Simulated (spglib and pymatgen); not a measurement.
# TcPt$_{3}$: a form to analyse

This cell was written in a non-standard basis with a shifted origin.

```xyz
4
Lattice="1.9388 -1.9388 3.9683 3.8776 0.0000 0.0000 -1.9388 1.9388 3.9683" Properties=species:S:1:pos:R:3 pbc="T T T"
Pt    -0.6078     0.8681     4.7749
Pt     3.2698    -1.0707     2.7908
Pt     1.3310     0.8681     2.7908
Tc     1.3310    -1.0707     4.7749
```

Find the space group, the conventional cell and the occupied Wyckoff positions.

Tetragonal, point group 4/mmm, Pearson symbol tI8; the primitive cell holds 4 atoms. Sites, in one of the equivalent choices of origin:

Space group I4/mmm (No. 139); a = b = 3.878 Å, c = 7.937 Å, α = β = γ = 90.00°

| atom | site | symmetry | x | y | z |
|---|---|---|---|---|---|
| Tc | 2a | 4/mmm | 0.0000 | 0.0000 | 0.0000 |
| Pt | 4d | -4m2 | 0.0000 | 0.5000 | 0.2500 |
| Pt | 2b | 4/mmm | 0.0000 | 0.0000 | 0.5000 |

Structure: Materials Project mp-972326, relaxed with DFT. Analysis: spglib and pymatgen, 0.01 Å.
